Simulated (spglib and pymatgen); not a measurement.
CsK₂LaV₂O₈: monoclinic, a = 7.9651 Å, b = 6.0964 Å, c = 10.2027 Å, α = 90.00°, β = 91.14°, γ = 90.00°.

### Question
Compute d for (-2 3 3) and (-1 0 2) and their interplanar angle.

### Answer
d(-2 3 3) = 1.604 Å, d(-1 0 2) = 4.334 Å, angle between normals 52.5°; both lie in the zone [613].

### Question
Compute d for (021) and (-1 3 1) and their interplanar angle.

### Answer
d(021) = 2.921 Å, d(-1 3 1) = 1.935 Å, angle between normals 15.1°; both lie in the zone [-1 -1 2].

### Question
Compute d for (-2 1 1) and (2 -2 3) and their interplanar angle.

### Answer
d(-2 1 1) = 3.184 Å, d(2 -2 3) = 1.961 Å, angle between normals 123.8°; both lie in the zone [582].

The structure is the DFT-relaxed one (GGA, GGA+U or r2SCAN) of Materials Project entry mp-1213137. (spglib and pymatgen; tolerance 0.01 Å.)
